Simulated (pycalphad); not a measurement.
An equivalent pycalphad script:

```python
from pycalphad import Database, equilibrium, calculate, variables as v
import numpy as np
db = Database('COST507.tdb')
comps = ['ZN', 'CR', 'VA']
phases = ['BCC_A2', 'CRZN13', 'CRZN17', 'HCP_ZN', 'LIQUID']
eq = equilibrium(db, comps, phases, {v.X('CR'): 0.688, v.T: np.arange(1450, 349, -50), v.P: 101325, v.N: 1}, output=['HM', 'SM'])
```

All values are pycalphad results on the COST 507 light-alloy database (1999) (1 atm), not direct measurements. No gas phase is included, though pure Zn would boil below 1450 K. The data set is of 1999 and partly superseded. Phase fractions are per mole of atoms. Kinetics are ignored, which matters at the lower temperatures.

Results at three of the temperatures:

```
T = 1300.00 K, P = 101325 Pa, N = 1 mol of atoms
G = -64872 J/mol, H = 33335 J/mol, S = 75.54 J/(mol K)  (SER reference)
chemical potentials (J/mol): Zn -86897, Cr -54884
phase             fraction      x(Zn)      x(Cr)
BCC_A2              0.6560   3.47e-05     1.0000
LIQUID              0.3440     0.9068     0.0932
```

```
T = 950.00 K, P = 101325 Pa, N = 1 mol of atoms
G = -40383 J/mol, H = 20652 J/mol, S = 64.25 J/(mol K)  (SER reference)
chemical potentials (J/mol): Zn -54610, Cr -33931
phase             fraction      x(Zn)      x(Cr)
BCC_A2              0.6831   4.33e-05     1.0000
LIQUID              0.3169     0.9843     0.0157
```

```
T = 700.00 K, P = 101325 Pa, N = 1 mol of atoms
G = -25662 J/mol, H = 10398 J/mol, S = 51.51 J/(mol K)  (SER reference)
chemical potentials (J/mol): Zn -35072, Cr -21394
phase             fraction      x(Zn)      x(Cr)
BCC_A2              0.6640    4.8e-05     1.0000
CRZN13              0.3360     0.9286     0.0714
```

Changes of the phase set, refined by bisection:

| T (K) | phases above | phases below |
|---|---|---|
| 763 ± 1 | BCC_A2 + LIQUID | BCC_A2 + CRZN13 |

Database names, with the compositions (at.%) that they take in these runs: CRZN13: Zn 93 Cr 7. BCC_A2 is bcc.
